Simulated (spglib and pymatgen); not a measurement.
**SmH$_{4}$I$_{3}$O$_{11}$: one structure**

This cell was written in a non-standard basis with a shifted origin.

```
CELL_PARAMETERS angstrom
     -2.79534    -1.92864    10.23350
     -2.48224     7.15478     0.00000
     -4.76996    -7.15478     0.00000
ATOMIC_POSITIONS crystal
  H  0.40324 0.70834 0.64041
  H  0.87064 0.67634 0.58481
  H  0.62044 0.93634 0.03241
  H  0.29464 0.01654 0.11961
  H  0.72904 0.62814 0.55321
  H  0.61664 0.69264 0.96541
  H  0.40704 0.95204 0.70741
  H  0.15304 0.96834 0.08801
  I  0.07954 0.37164 0.53331
  I  0.55984 0.28114 0.56131
  I  0.84454 0.74124 0.12031
  I  0.46384 0.36354 0.11151
  I  0.17914 0.90344 0.55251
  I  0.94414 0.27304 0.13951
  O  0.91424 0.40254 0.69381
  O  0.02994 0.99534 0.54501
  O  0.40314 0.79784 0.59181
  O  0.36024 0.27374 0.25421
  O  0.98244 0.09254 0.20081
  O  0.76234 0.49524 0.06711
  O  0.10944 0.24214 0.97901
  O  0.23634 0.89834 0.06541
  O  0.26134 0.14944 0.60571
  O  0.64124 0.36974 0.75531
  O  0.59514 0.12854 0.94301
  O  0.14744 0.57474 0.73951
  O  0.75944 0.93914 0.39721
  O  0.04124 0.55214 0.47201
  O  0.66344 0.37094 0.41861
  O  0.26424 0.70554 0.27561
  O  0.62054 0.84684 0.08101
  O  0.38244 0.27494 0.91751
  O  0.99374 0.64934 0.12781
  O  0.87624 0.06994 0.93331
  O  0.42854 0.51614 0.72981
  O  0.78734 0.74634 0.60741
  Sm 0.79874 0.12904 0.72731
  Sm 0.22494 0.51564 0.94551
```

Question: Reduce this cell to its standard setting and name the space group.

Answer: Triclinic, point group -1, Pearson symbol aP38; the primitive cell holds 38 atoms. Sites, in one of the equivalent choices of origin:

Space group P-1 (No. 2); a = 7.2522 Å, b = 7.5731 Å, c = 10.7823 Å, α = 94.82°, β = 105.03°, γ = 109.13°

```csv
atom,site,symmetry,x,y,z
Sm,2i,1,0.6091,0.4158,0.2869
H,2i,1,0.7516,0.1056,0.3588
H,2i,1,0.7832,0.0890,0.2172
H,2i,1,0.3710,0.7413,0.1048
H,2i,1,0.3040,0.9180,0.1086
I,2i,1,0.2161,0.6350,0.3327
I,2i,1,0.1969,0.1476,0.4323
I,2i,1,0.2249,0.2661,0.9520
O,2i,1,0.0608,0.4440,0.7524
O,2i,1,0.2693,0.4422,0.2505
O,2i,1,0.2086,0.5356,0.4819
O,2i,1,0.3574,0.2772,0.5976
O,2i,1,0.8644,0.0942,0.5294
O,2i,1,0.4031,0.1507,0.3644
O,2i,1,0.5811,0.6285,0.1294
O,2i,1,0.3934,0.1996,0.0833
O,2i,1,0.0822,0.0336,0.8484
O,2i,1,0.7290,0.1530,0.2755
O,2i,1,0.2554,0.7799,0.1087
```

The structure is the DFT-relaxed one (GGA, GGA+U or r2SCAN) of Materials Project entry mp-1204794. (spglib and pymatgen; tolerance 0.01 Å.)
